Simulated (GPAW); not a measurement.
# Mg/Ir(110) in an electric field

Wanted: the out-of-plane polarisability of Mg/Ir(110).

Program: GPAW 26.7.0. Level of theory: GPAW, PAW setups; slab in vacuum, relaxation, in the first sound run; inputs show where later runs differ. Results are calculated unless marked as measured.

Report form: the programs' logs are mostly left out.

## 1. The structure

The cell holds 6 atoms: 5 Ir and 1 Mg. Its edges and angles: a = 3.840 Å, b = 2.715 Å, c = 22.062 Å, α = 90.0°, β = 90.0°, γ = 90.0°. Vacuum lies along c.

## 2. Relaxing the atoms

The atoms are relaxed first, since the surface dipole, and with it the work function, follows the positions of the outer layers. The lowest 3 atoms are held at bulk positions and keep their forces.

The input, run.py:

```python
import json
import numpy as np
from ase import Atoms
from ase.constraints import FixAtoms
from ase.optimize import BFGS
from gpaw import GPAW, PW

slab = Atoms(
    ['Ir', 'Ir', 'Ir', 'Ir', 'Ir', 'Mg'],
    positions=[
        [0.00000, 0.00000, 7.00000],
        [1.92000, 1.35765, 8.35765],
        [0.00000, 0.00000, 9.71529],
        [1.92000, 1.35765, 11.07294],
        [0.00000, 0.00000, 12.43058],
        [0.00000, 1.35765, 15.06199]],
    cell=[[3.84, 0.0, 0.0], [0.0, 2.71529, 0.0], [0.0, 0.0, 22.06199]],
    pbc=[True, True, False])

slab.calc = GPAW(mode=PW(400), xc='PBE', kpts={'size': (8, 12, 1), 'gamma': True},
                 occupations={'name': 'fermi-dirac', 'width': 0.1}, nbands='200%',
                 convergence={'density': 1e-05}, maxiter=200,
                 poissonsolver={'dipolelayer': 'xy'},
                 symmetry={'tolerance': 1e-3, 'extra_ids': [1, 1, 1, 0, 0, 0]}, txt='slab.txt')
result = {}
slab.set_constraint(FixAtoms([0, 1, 2]))
path = []
opt = BFGS(slab, maxstep=0.2)
opt.attach(lambda: path.append((slab.get_potential_energy(), slab.positions.tolist(), slab.get_forces().tolist())))
result['relaxed'] = bool(opt.run(fmax=0.03, steps=40))
result['path'] = path
energy = slab.get_potential_energy()
fermi = slab.calc.get_fermi_level()
v = slab.calc.get_electrostatic_potential().mean((0, 1)) - fermi
n = slab.calc.get_pseudo_density().mean((0, 1))
L = slab.cell[2, 2]
z = np.arange(len(v)) * L / len(v)
low, high = slab.positions[:, 2].min(), slab.positions[:, 2].max()
below, above = np.interp([low - 4.8, high + 4.8], z, v)
slopes = [np.interp(x, z, np.gradient(v, z)) for x in (low - 4.8, high + 4.8)]
eps = np.array([[slab.calc.get_eigenvalues(k, s) for k in range(len(slab.calc.get_ibz_k_points()))]
                for s in range(slab.calc.get_number_of_spins())]) - fermi
top, bottom = eps[eps < 0].max(), eps[eps > 0].min()
dipole = slab.get_dipole_moment()[2]
print(f'energy {energy:.4f} eV, Fermi level {fermi:.4f} eV, dipole {dipole:.5f} e A')
print(f'potential 4.8 A off the faces, from the Fermi level: lower {below:.4f} eV, upper {above:.4f} eV')
print(f'slope of the potential there: lower {slopes[0]:.5f}, upper {slopes[1]:.5f} eV/A')
print(f'nearest levels on the mesh: {top:.4f} and {bottom:.4f} eV')
print('magnetic moment', round(slab.get_magnetic_moment(), 3))
result.update(energy=energy, fermi=fermi, dipole=dipole, below=below, above=above, slopes=slopes, edges=[top, bottom],
              z=z.tolist(), v=v.tolist(), n=n.tolist(), positions=slab.positions.tolist(),
              forces=slab.get_forces(apply_constraint=False).tolist(), moments=slab.get_magnetic_moments().tolist())
json.dump(result, open('result.json', 'w'))
```

The run is started by

```
> OMP_NUM_THREADS=1 OPENBLAS_NUM_THREADS=1 python run.py
```

Run time: 55 min. Hardware: 1 thread of Intel Xeon Platinum 8488C (Sapphire Rapids), shared host; peak memory 0.42 GiB.

Relaxation path:

| step | energy less that of the first step (eV) | largest force (eV/Å) |
| --- | --- | --- |
| 1 | 0.0000 | 1.1369 |
| 2 | -0.0305 | 0.9653 |
| 3 | -0.1993 | 0.5957 |
| 4 | -0.2116 | 0.5375 |
| 5 | -0.2291 | 0.5179 |
| 6 | -0.2397 | 0.3463 |
| 7 | -0.2480 | 0.5048 |
| 8 | -0.2542 | 0.5127 |
| 9 | -0.2678 | 0.3828 |
| 10 | -0.2769 | 0.2004 |
| 11 | -0.2800 | 0.0385 |
| 12 | -0.2800 | 0.0038 |

The atoms that moved most (Å):

| atom | dx | dy | dz | length |
| --- | --- | --- | --- | --- |
| Mg6 | 0.000 | 0.000 | -0.380 | 0.380 |
| Ir4 | 0.000 | 0.000 | 0.089 | 0.089 |
| Ir5 | 0.000 | 0.000 | -0.025 | 0.025 |

The relaxed structure:

```cif
data_structure
_symmetry_space_group_name_H-M 'P 1'
_symmetry_Int_Tables_number 1
_cell_length_a 3.8400
_cell_length_b 2.7153
_cell_length_c 22.0620
_cell_angle_alpha 90.000
_cell_angle_beta 90.000
_cell_angle_gamma 90.000
_cell_volume 230.03
loop_
_atom_site_label
_atom_site_type_symbol
_atom_site_fract_x
_atom_site_fract_y
_atom_site_fract_z
_atom_site_occupancy
Ir1 Ir 0.00000 0.00000 0.31729 1
Ir2 Ir 0.50000 0.50000 0.37883 1
Ir3 Ir 0.00000 0.00000 0.44036 1
Ir4 Ir 0.50000 0.50000 0.50593 1
Ir5 Ir 0.00000 0.00000 0.56230 1
Mg6 Mg 0.00000 0.50000 0.66549 1
```

Numbers from this step:

```
dipole along the normal                    : 0.07319 e·Å
levels nearest the Fermi level on the mesh : -3.00e-4, 0.003388 eV from the Fermi level
upper work function                        : 3.757 eV
lower work function                        : 5.026 eV
```

The electrostatic potential energy of an electron (without an applied field's), less the Fermi level, planar mean oscillates, so the rows of the table below give means over windows of 1.37 Å about each position, cut where the curve ends. Its maxima inside the range that stand out by 2 % of the span (Å: eV): 1.6: 5.03, 7.7: -10.2, 9.0: -10.7, 10.4: -9.04, 11.8: -12.8, 13.6: 1.48. Its minima: 7.0: -17.6, 8.4: -18.8, 9.7: -18.6, 11.1: -19.1, 12.4: -18.2, 14.7: -7.95.

Table of electrostatic potential energy of an electron (without an applied field's), less the Fermi level, planar mean by z; means over each step:

| z (Å) | electrostatic potential energy of an electron (without an applied field's), less the Fermi level, planar mean (eV) |
| --- | --- |
| 0.69 | 4.94 |
| 2.06 | 5.03 |
| 3.43 | 5.02 |
| 4.79 | 4.80 |
| 6.17 | -2.54 |
| 7.54 | -14.1 |
| 8.91 | -14.8 |
| 10.28 | -13.5 |
| 11.65 | -16.0 |
| 13.02 | -6.52 |
| 14.39 | -4.11 |
| 15.76 | 0.291 |
| 17.12 | 3.50 |
| 18.50 | 3.74 |
| 19.86 | 3.76 |
| 21.23 | 3.79 |

Pseudo valence density, planar mean against z:

z (Å), pseudo valence density, planar mean (e/Å³) and a bar:
```
     0.00       0.00 
     0.63       0.00 
     1.26       0.00 
     1.68       0.00 
     2.31       0.00 
     2.94       0.00 
     3.57       0.00 
     4.20       0.00 
     4.62       0.00 
     5.25       0.02 
     5.88       0.10 ##
     6.51       0.58 ############
     7.14       1.36 ###########################
     7.77       0.71 ##############
     8.19       1.35 ###########################
     8.82       0.81 ################
     9.46       1.17 #######################
    10.09       0.93 ###################
    10.72       0.81 ################
    11.14       1.51 ##############################
    11.77       0.80 ################
    12.40       1.47 #############################
    13.03       0.43 ########
    13.66       0.14 ###
    14.08       0.16 ###
    14.71       1.32 ##########################
    15.34       0.10 ##
    15.97       0.03 #
    16.60       0.01 
    17.23       0.00 
    17.65       0.00 
    18.28       0.00 
    18.91       0.00 
    19.54       0.00 
    20.17       0.00 
    20.59       0.00 
    21.22       0.00 
    21.85       0.00
```

The relaxation lowered the energy of the cell by 0.280 eV (energies extrapolated to zero smearing; the optimiser's log prints free energies). The largest force left on a free atom is 0.0038 eV/Å.

## 3. The slab's potential

The work function is the vacuum plateau of the electrostatic potential less the Fermi level; a dipole layer lets the two faces have plateaus of their own.

This step: GPAW, PAW setups; slab in vacuum (GPAW 26.7.0).

Changes to run.py since step 2:

```diff
@@ -3,4 +3,2 @@
 from ase import Atoms
-from ase.constraints import FixAtoms
-from ase.optimize import BFGS
 from gpaw import GPAW, PW
@@ -13,5 +11,5 @@
         [0.00000, 0.00000, 9.71529],
-        [1.92000, 1.35765, 11.07294],
-        [0.00000, 0.00000, 12.43058],
-        [0.00000, 1.35765, 15.06199]],
+        [1.92000, 1.35765, 11.16171],
+        [-0.00000, -0.00000, 12.40551],
+        [-0.00000, 1.35765, 14.68214]],
     cell=[[3.84, 0.0, 0.0], [0.0, 2.71529, 0.0], [0.0, 0.0, 22.06199]],
@@ -23,10 +21,4 @@
                  poissonsolver={'dipolelayer': 'xy'},
-                 symmetry={'tolerance': 1e-3, 'extra_ids': [1, 1, 1, 0, 0, 0]}, txt='slab.txt')
+                 symmetry={'tolerance': 1e-3}, txt='slab.txt')
 result = {}
-slab.set_constraint(FixAtoms([0, 1, 2]))
-path = []
-opt = BFGS(slab, maxstep=0.2)
-opt.attach(lambda: path.append((slab.get_potential_energy(), slab.positions.tolist(), slab.get_forces().tolist())))
-result['relaxed'] = bool(opt.run(fmax=0.03, steps=40))
-result['path'] = path
 energy = slab.get_potential_energy()
```

It took 5.9 min on 1 thread; peak memory 0.42 GiB.

This step gave:

```yaml
dipole_along_the_normal: 0.07317 e·Å
levels_nearest_the_fermi_level_on_the_mesh: -2.44e-4, 0.003267 eV from the Fermi level
upper_work_function: 3.756 eV
```

The electrostatic potential energy of an electron (without an applied field's), less the Fermi level, planar mean oscillates, so the rows of the table below give means over windows of 1.37 Å about each position, cut where the curve ends. Its maxima inside the range that stand out by 2 % of the span (Å: eV): 1.6: 5.03, 7.7: -10.2, 9.0: -10.7, 10.4: -9.04, 11.8: -12.8, 13.6: 1.48. Its minima: 7.0: -17.6, 8.4: -18.8, 9.7: -18.6, 11.1: -19.1, 12.4: -18.2, 14.7: -7.95.

The electrostatic potential energy of an electron (without an applied field's), less the Fermi level, planar mean by z; means over each step:

z (Å), electrostatic potential energy of an electron (without an applied field's), less the Fermi level, planar mean (eV) and a bar from the least value:
```
     0.69        4.9 ##############################
     2.06        5.0 ##############################
     3.43        5.0 ##############################
     4.79        4.8 ##############################
     6.17       -2.5 ###################
     7.54      -14.1 ###
     8.91      -14.8 ##
    10.28      -13.5 ####
    11.65      -16.0 
    13.02       -6.5 ##############
    14.39       -4.1 #################
    15.76        0.3 #######################
    17.12        3.5 ############################
    18.50        3.7 ############################
    19.86        3.8 ############################
    21.23        3.8 ############################
```

The pseudo valence density, planar mean oscillates, so the rows of the table below give means over windows of 1 Å about each position, cut where the curve ends. Its maxima inside the range that stand out by 2 % of the span (Å: e/Å³): 6.9: 1.42, 8.4: 1.49, 9.7: 1.49, 11.1: 1.51, 12.4: 1.47, 14.7: 1.32. Its minima: 7.8: 0.715, 9.0: 0.684, 10.5: 0.626, 11.8: 0.796, 13.9: 0.123.

Pseudo valence density, planar mean against z; means over each step:

z (Å), pseudo valence density, planar mean (e/Å³) and a bar:
```
        3       0.00 
        4       0.00 
        5       0.01 
        6       0.20 #####
        7       1.09 #############################
        8       1.05 ############################
        9       0.94 #########################
       10       1.06 ############################
       11       1.13 ##############################
       12       1.09 #############################
       13       0.60 ################
       14       0.29 ########
       15       0.64 #################
       16       0.03 #
       17       0.01 
       18       0.00 
       19       0.00
```

Force by atom:

| atom | x (eV/Å) | y (eV/Å) | z (eV/Å) | size |
| --- | --- | --- | --- | --- |
| Ir1 | 0.00 | 0.00 | 1.30 | 1.30 |
| Ir2 | 0.00 | 0.00 | -0.97 | 0.97 |
| Ir3 | 0.00 | 0.00 | -0.34 | 0.34 |
| Ir4 | 0.00 | 0.00 | 0.00 | 0.00 |
| Ir5 | 0.00 | 0.00 | 0.00 | 0.00 |
| Mg6 | 0.00 | 0.00 | 0.00 | 0.00 |

The potential is flat to 0.003 eV/Å where it is read, so the vacuum is wide enough.

## 4. Field on

A uniform field along the normal polarises the slab; the atoms stay fixed, so this is the electronic response alone.

Changes to run.py since step 3:

```diff
@@ -4,2 +4,3 @@
 from gpaw import GPAW, PW
+from gpaw.external import ConstantElectricField
 
@@ -21,2 +22,3 @@
                  poissonsolver={'dipolelayer': 'xy'},
+                 external=ConstantElectricField(-0.2, [0, 0, 1]),
                  symmetry={'tolerance': 1e-3}, txt='slab.txt')
```

Elapsed: 7.9 min, on 1 thread; peak memory 0.57 GiB.

Numbers from this step:

```yaml
dipole_along_the_normal: -0.05737 e·Å
levels_nearest_the_fermi_level_on_the_mesh: -0.009242, 9.97e-4 eV from the Fermi level
potential_below_the_slab_the_applied_field_s_own_ramp_left_out: 3.910 eV from the Fermi level
potential_above_the_slab_the_applied_field_s_own_ramp_left_out: 4.904 eV from the Fermi level
```

The electrostatic potential energy of an electron (without an applied field's), less the Fermi level, planar mean oscillates, so the rows of the table below give means over windows of 1.37 Å about each position, cut where the curve ends. Its maxima inside the range that stand out by 2 % of the span (Å: eV): 7.7: -10.8, 9.0: -11.1, 10.4: -9.16, 11.8: -12.6, 13.6: 1.99. Its minima: 7.0: -18.4, 8.4: -19.4, 9.7: -18.9, 11.1: -19.0, 12.4: -17.9, 14.7: -7.21.

The electrostatic potential energy of an electron (without an applied field's), less the Fermi level, planar mean by z; means over each step:

| z (Å) | electrostatic potential energy of an electron (without an applied field's), less the Fermi level, planar mean (eV) |
| --- | --- |
| 0.69 | 3.98 |
| 2.06 | 3.91 |
| 3.43 | 3.90 |
| 4.79 | 3.70 |
| 6.17 | -3.50 |
| 7.54 | -14.8 |
| 8.91 | -15.2 |
| 10.28 | -13.7 |
| 11.65 | -15.9 |
| 13.02 | -6.12 |
| 14.39 | -3.44 |
| 15.76 | 1.24 |
| 17.12 | 4.61 |
| 18.50 | 4.89 |
| 19.86 | 4.90 |
| 21.23 | 4.88 |

Force by atom:

| atom | x (eV/Å) | y (eV/Å) | z (eV/Å) | size |
| --- | --- | --- | --- | --- |
| Ir1 | 0.00 | 0.00 | 1.32 | 1.32 |
| Ir2 | 0.00 | 0.00 | -0.97 | 0.97 |
| Ir3 | 0.00 | 0.00 | -0.36 | 0.36 |
| Ir4 | 0.00 | 0.00 | 0.01 | 0.01 |
| Ir5 | 0.00 | 0.00 | 0.00 | 0.00 |
| Mg6 | 0.00 | 0.00 | 0.01 | 0.01 |

The dipole is now -0.0574 e Å, against 0.073 in the run without a field.

## 5. In a field

Changes to run.py since step 4:

```diff
@@ -22,3 +22,3 @@
                  poissonsolver={'dipolelayer': 'xy'},
-                 external=ConstantElectricField(-0.2, [0, 0, 1]),
+                 external=ConstantElectricField(-0.1, [0, 0, 1]),
                  symmetry={'tolerance': 1e-3}, txt='slab.txt')
```

Run time: 7.3 min. Hardware: 1 thread; peak memory 0.56 GiB.

Numbers from this step:

- dipole along the normal: 0.007967 e·Å
- levels nearest the Fermi level on the mesh: -0.008991, 3.85e-4 eV from the Fermi level
- potential below the slab, the applied field's own ramp left out: 4.467 eV from the Fermi level
- potential above the slab, the applied field's own ramp left out: 4.328 eV from the Fermi level

The electrostatic potential energy of an electron (without an applied field's), less the Fermi level, planar mean oscillates, so the rows of the table below give means over windows of 1.37 Å about each position, cut where the curve ends. Its maxima inside the range that stand out by 2 % of the span (Å: eV): 7.7: -10.5, 9.0: -10.9, 10.4: -9.10, 11.8: -12.7, 13.6: 1.73. Its minima: 7.0: -18.0, 8.4: -19.1, 9.7: -18.8, 11.1: -19.0, 12.4: -18.1, 14.7: -7.58.

Table of electrostatic potential energy of an electron (without an applied field's), less the Fermi level, planar mean by z; means over each step:

| z (Å) | electrostatic potential energy of an electron (without an applied field's), less the Fermi level, planar mean (eV) |
| --- | --- |
| 0.69 | 4.46 |
| 2.06 | 4.47 |
| 3.43 | 4.46 |
| 4.79 | 4.25 |
| 6.17 | -3.02 |
| 7.54 | -14.4 |
| 8.91 | -15.0 |
| 10.28 | -13.6 |
| 11.65 | -16.0 |
| 13.02 | -6.32 |
| 14.39 | -3.77 |
| 15.76 | 0.766 |
| 17.12 | 4.06 |
| 18.50 | 4.31 |
| 19.86 | 4.33 |
| 21.23 | 4.33 |

Force by atom:

| atom | x (eV/Å) | y (eV/Å) | z (eV/Å) | size |
| --- | --- | --- | --- | --- |
| Ir1 | 0.00 | 0.00 | 1.31 | 1.31 |
| Ir2 | 0.00 | 0.00 | -0.97 | 0.97 |
| Ir3 | 0.00 | 0.00 | -0.35 | 0.35 |
| Ir4 | 0.00 | 0.00 | 0.00 | 0.00 |
| Ir5 | 0.00 | 0.00 | 0.00 | 0.00 |
| Mg6 | 0.00 | 0.00 | 0.00 | 0.00 |

The dipole is now 0.00797 e Å, against 0.073 in the run without a field.

## 6. Field on

Changes to run.py since step 5:

```diff
@@ -22,3 +22,3 @@
                  poissonsolver={'dipolelayer': 'xy'},
-                 external=ConstantElectricField(-0.1, [0, 0, 1]),
+                 external=ConstantElectricField(-0.05, [0, 0, 1]),
                  symmetry={'tolerance': 1e-3}, txt='slab.txt')
```

It took 8.2 min on 1 thread; peak memory 0.57 GiB.

The electrostatic potential energy of an electron (without an applied field's), less the Fermi level, planar mean oscillates, so the rows of the table below give means over windows of 1.37 Å about each position, cut where the curve ends. Its maxima inside the range that stand out by 2 % of the span (Å: eV): 7.7: -10.3, 9.0: -10.8, 10.4: -9.07, 11.8: -12.7, 13.6: 1.61. Its minima: 7.0: -17.8, 8.4: -19.0, 9.7: -18.7, 11.1: -19.1, 12.4: -18.1, 14.7: -7.76.

Table of electrostatic potential energy of an electron (without an applied field's), less the Fermi level, planar mean by z; means over each step:

z (Å), electrostatic potential energy of an electron (without an applied field's), less the Fermi level, planar mean (eV) and a bar from the least value:
```
     0.69        4.7 ##############################
     2.06        4.7 ##############################
     3.43        4.7 ##############################
     4.79        4.5 ##############################
     6.17       -2.8 ###################
     7.54      -14.2 ###
     8.91      -14.9 ##
    10.28      -13.6 ###
    11.65      -16.0 
    13.02       -6.4 ##############
    14.39       -3.9 #################
    15.76        0.5 ########################
    17.12        3.8 #############################
    18.50        4.0 #############################
    19.86        4.0 #############################
    21.23        4.1 #############################
```

## 7. Field on

Changes to run.py since step 6:

```diff
@@ -22,3 +22,3 @@
                  poissonsolver={'dipolelayer': 'xy'},
-                 external=ConstantElectricField(-0.05, [0, 0, 1]),
+                 external=ConstantElectricField(0.05, [0, 0, 1]),
                  symmetry={'tolerance': 1e-3}, txt='slab.txt')
```

Elapsed: 9.3 min, on 1 thread; peak memory 0.57 GiB.

[end of part 1 of 2]

[Logs are printed without paths, hosts, clocks, repeated set-up lines and the standing remarks that a program may print on its own settings, such as how far it seeks lower states.]

[Hosts, paths, dates, database ids (printed as entryN), source tags and the programs' standing remarks are cut or masked in the printed files.]
